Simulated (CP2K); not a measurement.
Worked example: self-consistent single point of a (001) slab of Ca (cut from a parent of space group no. 225; 4 atoms in the cell) in CP2K.

Method: CP2K with PBE, GPW, DZVP-MOLOPT-SR-GTH basis, GTH-PBE potentials (GTH_POTENTIALS).

The change in words: lattice scaled in the plane by 0.98. Reference geometry:
```
Ca
1.0
    3.90082     0.00000     0.00000
   -3.90082     3.90082     0.00000
    0.00000     0.00000    22.36530
Ca
4
Cartesian
  0.00000   0.00000   9.78840
  1.95041   1.95041   7.00000
  0.00000   0.00000  15.36530
  1.95041   1.95041  12.57690
```

Reference input (self-consistent single point, DFT PBE, GPW, DZVP-MOLOPT-SR-GTH basis, GTH-PBE potentials (GTH_POTENTIALS)): CUTOFF = 500 Ry; REL_CUTOFF = 60 Ry; SMEAR/METHOD = FERMI_DIRAC; ELECTRONIC_TEMPERATURE = 1160.45 K; KPOINTS/SCHEME = MONKHORST-PACK 9 9 1; XC_FUNCTIONAL = PBE; Ca/BASIS_SET = DZVP-MOLOPT-SR-GTH-q10; Ca/POTENTIAL = GTH-PBE-q10; METHOD = GPW; EPS_DEFAULT = 1e-10; NGRIDS = 5; SCF_GUESS = ATOMIC. This run's input differs from it in these lines:

```diff
@@ -63,4 +63,4 @@
     &CELL
-      A 3.90081800 0.00000000 0.00000000
-      B -3.90081800 3.90081800 0.00000000
+      A 3.82280200 0.00000000 0.00000000
+      B -3.82280200 3.82280200 0.00000000
       C 0.00000000 0.00000000 22.36530000
```

Log, with long lists cut:

```
 SCF WAVEFUNCTION OPTIMIZATION

  Step     Update method      Time    Convergence         Total energy    Change
     1 NoMix/Diag. 0.20E+00      -     1.59823573      -147.2387742898 -1.47E+02
     2 Broy./Diag. 0.20E+00      -     0.03511983      -145.9900277311  1.25E+00
     3 Broy./Diag. 0.20E+00      -     0.08768487      -146.2874400193 -2.97E-01
     4 Broy./Diag. 0.20E+00      -     0.01302022      -146.5734526034 -2.86E-01
     5 Broy./Diag. 0.20E+00      -     0.02037672      -146.7751928074 -2.02E-01
     6 Broy./Diag. 0.20E+00      -     0.00405639      -146.8736421894 -9.84E-02
   [... 17 lines left out ...]
    24 Broy./Diag. 0.20E+00      -     0.00000302      -146.8595674078  2.62E-05
    25 Broy./Diag. 0.20E+00      -     0.00000138      -146.8595687061 -1.30E-06
    26 Broy./Diag. 0.20E+00      -     0.00000127      -146.8595855008 -1.68E-05
    27 Broy./Diag. 0.20E+00      -     0.00000090      -146.8595903185 -4.82E-06
  *** SCF run converged in    27 steps ***

  Overlap energy of the core charge distribution:               0.00000000000000
  Self energy of the core charge distribution:               -289.32799156295198
  Core Hamiltonian energy:                                     67.43882808022464
  Hartree energy:                                              95.38728008296525
  Exchange-correlation energy:                                -20.35204484716683
  Electronic entropic energy:                                  -0.00566207088636
  Fermi energy:                                                 0.03935185587529

  Total energy:                                              -146.85959031850535
  Total energy (extrapolated to T->0):                       -146.85675928306216

   [... lines left out ...]

 STRESS| Analytical stress tensor [bar]
 STRESS|                        x                   y                   z
 STRESS|      x        4.69619618932E+03   2.22442653976E-02  -3.91793237029E-11
 STRESS|      y        2.22442653976E-02   4.69630111028E+03   1.14340162845E-10
 STRESS|      z       -3.91793237029E-11   1.14340162845E-10   3.64510034785E+03
 STRESS| 1/3 Trace                                             4.34586588249E+03
```

The run converged in 27 iterations. Against the reference run the free energy goes up by 5.1 meV/atom and the largest force goes from 0.075 to 0.079 eV/Å.

The starting cell comes from a database of computed structures (which also holds hypothetical and non-ambient phases and stackings), without a prior relaxation at this level. The slab is cut from that crystal, and its faces are unrelaxed. Its lattice was rescaled in the plane by a random factor within 2.5 % of one. For this run, on top of that: lattice scaled in the plane by 0.98. Values carry the incompleteness of an atom-centred basis.

Cost on one core of a shared machine: roughly 70 s.
